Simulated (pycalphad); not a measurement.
Source of the numbers: pycalphad with the COST 507 light-alloy database (1999); pressure 1 atm. No gas phase is included, though pure Mg would boil below 1650 K. These are 1990s assessments: newer ones move some temperatures and phases. Amounts are mole fractions of atoms.

Give the equilibrium state of Y-2.007Mg (wt.%) at 1650 K.

BCC_A2, fraction 0.670, with 2.2 Mg wt.%; HCP_A3, fraction 0.330, with 1.6 Mg wt.%.

Give the equilibrium state of Y-2.007Mg (wt.%) at 475 K.

HCP_A3, fraction 0.869, with 0.13 Mg wt.%; MGY_GAMMA, fraction 0.131, with 21.5 Mg wt.%.

Database names, with the compositions (at.%) that they take in these runs: MGY_GAMMA: Y 50 Mg 50. BCC_A2 is bcc; HCP_A3 is hcp.
